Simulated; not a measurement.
Worked example: self-consistent single point of Ni₃Al (P4mm, 4 atoms in the cell) in the unnamed code.

Level of theory: PBE, harder PAW files (source: dft) (plane waves; the unnamed code).

```
CELL_PARAMETERS angstrom
      3.58785     0.00000     0.00000
      0.00000     3.58785     0.00000
      0.00000     0.00000     3.58785
ATOMIC_POSITIONS crystal
  Al 0.00000 0.00000 0.01394
  Ni 0.00000 0.50000 0.50000
  Ni 0.50000 0.00000 0.50000
  Ni 0.50000 0.50000 0.00000
```
Moments meant for the start (each program seeds them in its own way; μB, in the order of the atoms Al Ni Ni Ni): 0.0 0.5 0.5 0.5.

Reference input (self-consistent single point, DFT, PBE, plane waves, default PAW files): basis.ecutwfc = 30.9 Ry; kpoints.mp_grid.grid = 7 7 7; hamiltonian.xc = pbe; hamiltonian.pseudopotentials = {kind: paw} (the program's default PAW files); magnetization.spin_polarized = true; scf.occupations.method = gaussian; scf.occupations.width = 0.0073 Ry. This run's input differs from it in these lines:

Input for the unnamed code:
```diff
@@ -11,3 +11,3 @@
 basis:
-  ecutwfc: 30.9 Ry
+  ecutwfc: 37.1 Ry
 kpoints:
@@ -16,3 +16,3 @@
   xc: pbe
-  pseudopotentials: { kind: paw }
+  pseudopotentials: { kind: paw, source: dft }
 magnetization:
```

Output (repeated stretches shortened):

```
SCF iter   1: F=—  HF=-19946.211302 eV  |F-HF|=—  |Δ(HF+E_count)|=         —  Δρ=3.21e-2 (↑3.04e-2 ↓3.21e-2)  dr2=5.70e-1  dr2_m=1.29e-1  M=0.836 μB ∫|m|=0.947 μB  β_m=0.30  ethr=8.93e-4  ⟨swp⟩=1.4  Hψ=15055  notcnv=0
Mixer restart at iter 1: flushing history
all-band conjugate gradients solve this SCF's bands
preconditioner: auto → Kerker (q_TF=auto, 2.888 Å⁻¹)
spin=Collinear: Kerker preconditioning applied to the charge; magnetization (m = ρ↑ − ρ↓) channel mixes plain (no charge-response kernel on spin).
   [... lines left out ...]
SCF iter  11: F=—  HF=-19946.186224 eV  |F-HF|=—  |Δ(HF+E_count)|=   1.50e-8  Δρ=7.28e-6 (↑4.51e-6 ↓7.28e-6)  dr2=4.24e-8  dr2_m=9.95e-10  M=0.807 μB ∫|m|=1.007 μB  β_m=0.79  ethr=1.98e-10  ⟨swp⟩=2.0  Hψ=4693  notcnv=0  defer=152
SCF iter  12: F=-19946.186224 eV  HF=-19946.186224 eV  |F-HF|=2.38e-8  |Δ(HF+E_count)|=  5.82e-10  Δρ=4.81e-6 (↑2.94e-6 ↓4.81e-6)  dr2=2.26e-8  dr2_m=4.20e-10  M=0.807 μB ∫|m|=1.007 μB  ethr=6.53e-11  ⟨swp⟩=8.0  Hψ=10926  notcnv=0
SCF 1 converged in 12 iterations: F = -19946.186224 eV  dr2 = 2.26e-8
Magnetization: 0.8071 μB (32.9036 up, 32.0964 down)
Absolute magnetization: 1.0075 μB (∫|ρ↑−ρ↓|, with the PAW one-centre terms)
Spin contamination: 0.0137 ħ² per cell (⟨S²⟩ above its minimum at these occupations)
Per-site moments (μB) at R_I (Å): [(-0.01642855805124729, 1.0320285344250388), (0.29892161352647295, 1.0320285344250388), (0.2989216135264731, 1.0320285344250388), (0.29895509896960726, 1.0465096392630637)]
Free energy (F): -19946.186224 eV
Internal energy: -19946.169770 eV  (E = F + TS)
E sigma→0 (E₀):  -19946.177997 eV
Entropy (-TS):   -0.016454 eV (-4.114 meV/atom)
Fermi energy:    16.438738 eV
--- Forces (eV/Å), atoms counted from 1 ---
  atom   1  Al    -0.00000000     0.00000000    -0.39002347
   [... lines left out ...]
  atom   4  Ni     0.00000000     0.00000000    -0.01677581
--- Stress (GPa, compression-positive) ---
       -3.191083       0.000000       0.000000
        0.000000      -3.191083       0.000000
        0.000000       0.000000      -3.186334
  P = ⅓ Tr σ = -3.1895 GPa (-31.895 kbar)
  The stress holds the Pulay correction. Without it, at fixed plane waves, as pw.x and ABINIT print it: P = -131.4966 GPa
```

The run converged in 12 iterations. Against the reference run the pressure goes from -3.00 to -3.19 GPa, the largest force goes from 0.354 to 0.390 eV/Å and the size of the net moment stays at 0.20 μB/atom.

The starting cell has typed, rounded lattice constants, without a prior relaxation at this level. Its lattice was rescaled by up to half a per cent. One atom was moved a little off its site on purpose. The magnetic order is the one reached from the typed start; others were not searched systematically. The unnamed code's pressure includes its estimate of the finite-basis (Pulay) stress. Without the estimate this run gives -131.50 GPa. The cutoff lies below the one recommended for these files.

Cost on one core of a shared machine: roughly 30 s.
